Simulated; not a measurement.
## Quick settings and what they miss: Hf2BIr6 (P1, 9 atoms in the cell)

Self-consistent single point.

```xyz
9
Lattice="4.0687 0.0000 0.0000 0.0000 4.0687 0.0000 0.0000 0.0000 7.9518" Properties=species:S:1:pos:R:3 pbc="T T T"
Hf     0.0124    -0.0484     5.8410
Hf    -0.0375    -0.0262     2.0444
B      1.9224     2.0184    -0.0048
Ir    -0.0795     2.0351     0.0283
Ir     2.0326    -0.0394    -0.0626
Ir    -0.0526     2.0616     3.9990
Ir     2.0805     0.0836     3.9673
Ir     2.0822     1.9892     5.9080
Ir     2.2113     2.0980     2.1348
```

Computed with PBEsol, PAW files made with PBE (plane waves).

Base settings: basis.ecutwfc = 30.9 Ry; kpoints.mp_grid.grid = 6 6 3; hamiltonian.xc = pbesol; hamiltonian.pseudopotentials = {kind: paw} (the program's default PAW files); scf.occupations.method = cold; scf.occupations.width = 0.02 Ry.

Tight run (finer mesh or higher cutoff; not a proven limit): basis.ecutwfc: 30.9 Ry → 43.4 Ry; kpoints.mp_grid.grid: 6 6 3 → 9 9 5; scf.convergence.dr2_threshold: default (1e-07 eV) → 1e-09 eV. It gave Fermi level (on the code's own zero) 22.97 eV; pressure -1.61 GPa; largest force (vector length) 2.846 eV/Å.

Quick runs, as changes from the base:
- A: the base itself
- B: basis.ecutwfc: 30.9 Ry → 15.4 Ry; kpoints.mp_grid.grid: 6 6 3 → 2 2 2; scf.occupations.method: cold → gaussian
- C: kpoints.mp_grid.grid: 6 6 3 → 4 4 4; scf.occupations.method: cold → fermi_dirac
- D: basis.ecutwfc: 30.9 Ry → 18.4 Ry; kpoints.mp_grid.grid: 6 6 3 → 1 1 1

Energies are extrapolated to zero smearing width, which holds to low order in the width alone.

Dashes: time of B, D, under 30 s.

The count of work is k-points × plane waves × bands × iterations; it is no time. Core times come from one kind of shared machine and are given to one figure; runs under 30 s give none.

Pressures in the table are the program's without its Pulay estimate, at a fixed set of plane waves; the tight run's value above holds the estimate.

The starting cell comes from a database of computed structures (which also holds hypothetical and non-ambient phases and stackings), without a prior relaxation at this level. Its atoms were displaced at random from the sites of space group no. 123. Spin polarisation is off. In the base run, forces exceed 1 eV/Å.

| run | energy less tight (meV/atom) | pressure less tight (GPa) | largest miss in a force vector (eV/Å) | count of work / tight | core time / tight (rough) |
|---|---|---|---|---|---|
| A | 3.1 | -0.04 | 0.027 | 0.13 | 0.1 |
| B | 4074.1 | -221.72 | 1.098 | 0.0053 | – |
| C | 2.2 | 0.91 | 0.140 | 0.085 | 0.09 |
| D | 1801.9 | -38.47 | 3.441 | 0.0011 | – |

Among the runs at the tight run's level, the energy misses run from 2.2 to 4074.1 meV/atom.

Left out of this page: 2 runs of the series outside the window shown, repeating another row's setting, or not comparable.

Keys are those of the program.
